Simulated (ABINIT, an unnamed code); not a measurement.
Planning a run of ABINIT 10.8.3 on BaTiO3 (P4mm). The input:

```
acell 3*1.0 Angstrom
rprim 
  3.990480000000 0.000000000000 0.000000000000
  0.000000000000 3.990480000000 0.000000000000
  0.000000000000 0.000000000000 4.023030000000
ntypat 3
znucl 56 22 8
natom 5
typat 1 2 3 3 3
xred 
  0.000000000000 0.000000000000 0.000000000000
  0.500000000000 0.500000000000 0.522000000000
  0.500000000000 0.500000000000 0.979000000000
  0.500000000000 0.000000000000 0.488000000000
  0.000000000000 0.500000000000 0.488000000000
pp_dirpath "pseudos"
pseudos "Ba.upf, Ti.upf, O.upf"
ecut 38
ngkpt 6 6 6
nshiftk 1
shiftk 0 0 0
kptopt 1
chksymbreak 0
nband 26
occopt 1
tolvrs 1e-10
nstep 60
prtwf 0
indata_prefix "in"
outdata_prefix "out"
tmpdata_prefix "tmp"
```

```sh
OMP_NUM_THREADS=1 mpirun -n 4 abinit run.abi > log
```

Question: How long will it take on 4 MPI ranks of Arm Neoverse V1, shared host, and how much memory?

It took 89 s; on shared hardware allow 44 s to 3 min. Peak host memory was 0.38 GiB.

[Paths, hosts, dates, memory and timing lines, banners, echoed tables and standing remarks are left out of the program output.]

[Logs are printed without paths, hosts, clocks, repeated set-up lines and the standing remarks that a program may print on its own settings, such as how far it seeks lower states.]

[Runs of the session that timed out or met a known fault of the program may be left out.]

[Hosts, paths, dates, database ids (printed as entryN), source tags and the programs' standing remarks are cut or masked in the printed files.]

[G0W0 gaps are taken among the corrected bands and points alone; a level outside them can change the order at an edge.]

[Where the unnamed code stands beside ABINIT at settings called matched, ABINIT's density can come from a denser mesh and the files from another edition; pairs whose starting gaps differed by over 0.03 eV were left out, so agreement reads better than it is.]
